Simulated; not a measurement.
Reaction (SMILES): OB(O)F [fluoroboronic acid] -> O[B]F + [OH] (HO) (the B-O bond at the site shown breaks; other sites are not compared here)
Each molecule is optimised on its own at B3LYP-D3(BJ)/def2-TZVP, one conformer each, not searched for the lowest.
Geometry of the first species:
```
B
F 1 1.3381
O 1 1.3548 2 117.83
H 3 0.9623 1 113.09 2 -180.00
O 1 1.3637 2 120.52 3 180.00
H 5 0.9623 1 113.71 2 0.00
```
Charge 0, spin multiplicity 1.

Property: bond dissociation energy (electronic energy difference), in eV. Cores are frozen in the correlated levels unless marked. UHF or UKS for open shells. Spin-orbit coupling is left out. Non-relativistic. CBS marks a two-point X^-3 extrapolation of the correlation energy; Hartree-Fock from the larger set.

Level to compare with: CCSD(T)/CBS(cc-pVTZ,cc-pVQZ), 6.75 eV. It is a level with limits of its own, and the differences hold the functionals' basis error too.

Q: Rank these functionals by how close they come to CCSD(T)/CBS(cc-pVTZ,cc-pVQZ), closest first: wB97X-V/def2-TZVPD; PBE/def2-TZVPD; r2SCAN/def2-TZVPD.

A: wB97X-V/def2-TZVPD (range-separated hybrid with VV10, 6.64 eV, difference -0.11), PBE/def2-TZVPD (GGA, 6.50 eV, difference -0.25), r2SCAN/def2-TZVPD (meta-GGA, 6.40 eV, difference -0.35)
